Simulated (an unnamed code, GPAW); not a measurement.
## Identify the compound from its spectrum

Method: GPAW, PBE, RPA, without spin-orbit coupling, line width 0.1 eV (Lorentzian); metals get a typed carrier damping. The response is along the first axis of the cell.

```tsv
E (eV)	Im ε
0.00	0.00
0.25	0.01
0.50	0.01
0.75	0.02
1.00	0.02
1.25	0.03
1.50	0.04
1.75	0.06
2.00	0.07
2.25	0.10
2.50	0.16
2.75	0.31
3.00	1.27
3.25	1.34
3.50	3.81
3.75	3.24
4.00	3.01
4.25	4.11
4.50	2.19
4.75	1.96
5.00	4.23
5.25	4.62
5.50	2.66
5.75	2.25
6.00	3.90
6.25	4.07
6.50	4.70
6.75	4.24
7.00	5.19
7.25	6.18
7.50	3.52
7.75	3.66
8.00	4.55
8.25	3.37
8.50	2.71
8.75	2.36
9.00	1.84
9.25	1.87
9.50	1.92
9.75	1.85
10.00	1.38
```

Problem. To which candidate does it belong?
A. Li (Im-3m)
B. LiH (Fm-3m)
C. H2BrCl (Cm)

Solution. B. LiH (Fm-3m): ε∞ = 3.88 along the first axis, strongest peak along the first axis at 7.25 eV. The others: Li (Im-3m), a metal, with a Drude term, main peak of the conductivity above 1 eV at 4.87 eV; H2BrCl (Cm), ε∞ = 1.76 along the first axis, strongest peak along the first axis at 9.79 eV.

Cells made by substitution are models, which may or may not match a known phase.

Measured cost of this study's runs, whether or not they are used above (PBE), on shared hosts:

| program | run | formula | atoms | k-mesh | cutoff | local-field cutoff | hardware | wall time |
| --- | --- | --- | --- | --- | --- | --- | --- | --- |
| unnamed code | cell relaxation | H2BrCl | 4 | 6×6×4 | 420 eV | – | 1 thread of Arm Neoverse V1 | 78 s |

Each time is that of one step. Some steps read the files of earlier runs, which need not all be listed here.

[Logs are printed without paths, hosts, clocks, repeated set-up lines and the standing remarks that a program may print on its own settings, such as how far it seeks lower states.]
